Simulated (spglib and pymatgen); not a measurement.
```cif
data_Cu3DyO8Pb2Sr2
_chemical_formula_sum 'Sr2 Dy1 Cu3 Pb2 O8'
_space_group_name_H-M_alt 'P4/mmm'
_space_group_IT_number 123
_space_group_name_Hall '-P 4 2'
_cell_length_a 3.83397
_cell_length_b 3.83397
_cell_length_c 16.03081
_cell_angle_alpha 90.000
_cell_angle_beta 90.000
_cell_angle_gamma 90.000
loop_
_atom_site_label
_atom_site_type_symbol
_atom_site_symmetry_multiplicity
_atom_site_Wyckoff_symbol
_atom_site_fract_x
_atom_site_fract_y
_atom_site_fract_z
_atom_site_occupancy
Sr1 Sr 2 g 0.00000 0.00000 0.22038 1
Dy1 Dy 1 a 0.00000 0.00000 0.00000 1
Cu1 Cu 1 b 0.00000 0.00000 0.50000 1
Cu2 Cu 2 h 0.50000 0.50000 0.10350 1
Pb1 Pb 2 h 0.50000 0.50000 0.38689 1
O1 O 4 i 0.00000 0.50000 0.09082 1
O2 O 2 g 0.00000 0.00000 0.38363 1
O3 O 2 h 0.50000 0.50000 0.25034 1
```

### Question
Describe the stacking of atomic layers parallel to (100) and the surface mesh of an ideal cut.

### Answer
Surface mesh 3.834 Å × 16.031 Å, angle 90.0°, area 61.46 Å². The stacking repeats (up to a lateral shift) every 3.834 Å. Layers (atoms within 0.1 Å grouped), per mesh:

```csv
layer,height (Å),atoms,gap to next (Å)
1,0.00,Cu2 O4 Pb2,1.92
2,1.92,Cu Dy O4 Sr2,1.92
```

The structure is the DFT-relaxed one (GGA, GGA+U or r2SCAN) of Materials Project entry mp-22301. Worked out with spglib and pymatgen to 0.01 Å.
